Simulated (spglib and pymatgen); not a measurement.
```
CELL_PARAMETERS angstrom
      0.00000     3.45851     3.45851
      3.45851     0.00000     3.45851
      3.45851     3.45851     0.00000
ATOMIC_POSITIONS crystal
  Lu 0.50000 0.50000 0.50000
  In 0.25000 0.25000 0.25000
  Ni 0.87576 0.87576 0.37272
  Ni 0.87576 0.87576 0.87576
  Ni 0.37272 0.87576 0.87576
  Ni 0.87576 0.37272 0.87576
```

**Question.** Give the reciprocal lattice vectors (with 2π) and the volume of the Brillouin zone.

**Answer.** rows in 1/Å:
```
-0.9084   0.9084   0.9084
 0.9084  -0.9084   0.9084
 0.9084   0.9084  -0.9084
```

Zone volume 2.998 Å⁻³.

**Question.** How many irreducible k-points remain of a Γ-centred 8×8×8 mesh, with time reversal?

**Answer.** 29 of 512.

**Question.** Which high-symmetry points and path would a band plot use?

**Answer.** Several could match; the one computed here: the path of Hinuma et al. (seekpath, lattice type cF2): Γ–X, X–U, K–Γ, Γ–L, L–W, W–X.

```
point      k1      k2      k3
-----  ------  ------  ------
Γ      0.0000  0.0000  0.0000
X      0.5000  0.0000  0.5000
U      0.6250  0.2500  0.6250
K      0.3750  0.3750  0.7500
L      0.5000  0.5000  0.5000
W      0.5000  0.2500  0.7500
```

Structure: Materials Project mp-1206270, relaxed with DFT. (spglib and pymatgen; tolerance 0.01 Å.)
